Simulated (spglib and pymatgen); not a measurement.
Sm(Mo3Se4)2: one structure

The cell below is in an arbitrary setting: basis, origin, orientation and order of atoms are not standard.

```
CELL_PARAMETERS angstrom
      4.77183     8.26505     0.00000
      0.00000    -5.51003     3.99392
      9.54366     0.00000     0.00000
ATOMIC_POSITIONS crystal
  Mo 0.65384 0.98692 0.34685
  Mo 0.51694 0.98692 0.15930
  Mo 0.29455 0.42266 0.36427
  Mo 0.32939 0.98692 0.48375
  Mo 0.10700 0.42266 0.68872
  Mo 0.97010 0.42266 0.50117
  Se 0.81520 0.95293 0.04682
  Se 0.83350 0.48708 0.16325
  Se 0.44102 0.45665 0.55005
  Se 0.79044 0.92250 0.68478
  Se 0.43407 0.95293 0.67910
  Se 0.80874 0.45665 0.80120
  Se 0.18292 0.95293 0.29797
  Se 0.18987 0.45665 0.16892
  Sm 0.31197 0.20479 0.92401
```

Question: Find the space group, the conventional cell and the occupied Wyckoff positions.

Answer: Trigonal, point group -3, Pearson symbol hR15; the primitive cell holds 15 atoms. Sites, in one of the equivalent choices of origin:

Space group R-3, hexagonal axes (No. 148); a = b = 9.5437 Å, c = 11.9818 Å, α = β = 90.00°, γ = 120.00°

| atom | site | symmetry | x | y | z |
|---|---|---|---|---|---|
| Sm | 3a | -3. | 0.0000 | 0.0000 | 0.0000 |
| Mo | 18f | 1 | 0.0169 | 0.1707 | 0.4060 |
| Se | 6c | 3. | 0.0000 | 0.0000 | 0.2392 |
| Se | 18f | 1 | 0.3767 | 0.0045 | 0.2494 |

The structure is the DFT-relaxed one (GGA, GGA+U or r2SCAN) of Materials Project entry mp-1104431. Worked out with spglib and pymatgen to 0.01 Å.
